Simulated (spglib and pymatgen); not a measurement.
## TaSe2 structure problem

This cell was written in a non-standard basis with a shifted origin.

```
TaSe2
1.0
   11.25069   -15.57716    19.16776
  -16.28586    14.69168   -15.98606
   13.47741   -16.61033    16.70584
Se Ta
8 4
Cartesian
 17.01336 -23.89711  27.19393
 15.15965 -20.17053  21.49869
 11.11398 -15.44452  18.31091
  5.90336 -12.30810  14.73662
  7.50263 -10.01033  10.30929
 -3.60934   1.58059  -2.15060
 -3.43192  -2.44322   4.60797
 16.89764 -21.85899  23.77923
 -2.62407  -1.30231   2.40511
  4.95396  -9.46004  10.22793
 -6.15586   2.12885  -2.22921
  1.42217  -6.02889   5.59361
```

**Question.** Reduce this cell to its standard setting and name the space group.

**Answer.** Hexagonal, point group 6mm, Pearson symbol hP12; the primitive cell holds 12 atoms. Sites, in one of the equivalent choices of origin:

Space group P6₃mc (No. 186); a = b = 3.4766 Å, c = 26.9173 Å, α = β = 90.00°, γ = 120.00°

```tsv
atom	site	symmetry	x	y	z
Ta	2b	3m.	0.6667	0.3333	0.3733
Ta	2b	3m.	0.6667	0.3333	0.1221
Se	2b	3m.	0.3333	0.6667	0.4352
Se	2b	3m.	0.3333	0.6667	0.3114
Se	2a	3m.	0.0000	0.0000	0.0602
Se	2a	3m.	0.0000	0.0000	0.1838
```

Coordinates from mp-7926 of the Materials Project (computed, not measured). (spglib and pymatgen; tolerance 0.01 Å.)
